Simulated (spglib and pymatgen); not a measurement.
An unreduced description of a crystal follows.

```cif
data_H12Br2MgO6
_chemical_formula_sum 'Br2 H12 Mg1 O6'
_space_group_name_H-M_alt 'P 1'
_space_group_IT_number 1
_cell_length_a 12.64510
_cell_length_b 6.49563
_cell_length_c 10.56828
_cell_angle_alpha 144.439
_cell_angle_beta 29.829
_cell_angle_gamma 134.887
loop_
_space_group_symop_operation_xyz
  'x, y, z'
loop_
_atom_site_label
_atom_site_type_symbol
_atom_site_fract_x
_atom_site_fract_y
_atom_site_fract_z
_atom_site_occupancy
Br1 Br 0.64113 0.89537 0.55297 1
Br2 Br 0.40573 0.89537 0.42677 1
H1 H 0.01953 0.89537 0.24097 1
H2 H 0.33683 0.51517 0.09227 1
H3 H 0.02733 0.89537 0.73877 1
H4 H 0.71003 0.27557 0.88747 1
H5 H 0.76373 0.47897 0.06217 1
H6 H 0.76373 0.31177 0.47857 1
H7 H 0.28313 0.47897 0.50117 1
H8 H 0.77813 0.89537 0.96387 1
H9 H 0.33683 0.27557 0.47247 1
H10 H 0.26873 0.89537 0.01587 1
H11 H 0.28313 0.31177 0.91757 1
H12 H 0.71003 0.51517 0.50727 1
Mg1 Mg 0.02343 0.89537 0.48987 1
O1 O 0.23693 0.28997 0.51297 1
O2 O 0.92263 0.89537 0.77877 1
O3 O 0.23693 0.50077 0.11837 1
O4 O 0.80993 0.50077 0.46677 1
O5 O 0.12423 0.89537 0.20097 1
O6 O 0.80993 0.28997 0.86137 1
```

Question: What is the symmetry of this crystal? Give space group, standard cell and sites.

Answer: Monoclinic, point group 2/m, Pearson symbol mS42; the primitive cell holds 21 atoms. Sites, in one of the equivalent choices of origin:

Space group C2/m (No. 12); a = 10.568 Å, b = 7.555 Å, c = 6.303 Å, α = γ = 90.00°, β = 93.65°

```json
[
 {"atom": "Mg", "site": "2b", "symmetry": "2/m", "x": "0.0000", "y": "0.5000", "z": "0.0000"},
 {"atom": "H", "site": "4i", "symmetry": "m", "x": "0.2287", "y": "0.5000", "z": "0.2453"},
 {"atom": "H", "site": "8j", "symmetry": "1", "x": "0.0208", "y": "0.2082", "z": "0.2597"},
 {"atom": "H", "site": "8j", "symmetry": "1", "x": "0.3941", "y": "0.1901", "z": "0.3134"},
 {"atom": "H", "site": "4i", "symmetry": "m", "x": "0.2472", "y": "0.0000", "z": "0.0039"},
 {"atom": "Br", "site": "4i", "symmetry": "m", "x": "0.1808", "y": "0.0000", "z": "0.3823"},
 {"atom": "O", "site": "4i", "symmetry": "m", "x": "0.1881", "y": "0.5000", "z": "0.1008"},
 {"atom": "O", "site": "8j", "symmetry": "1", "x": "0.4607", "y": "0.1973", "z": "0.2135"}
]
```

Coordinates from mp-1190888 of the Materials Project (computed, not measured). By spglib and pymatgen, symprec 0.01 Å.
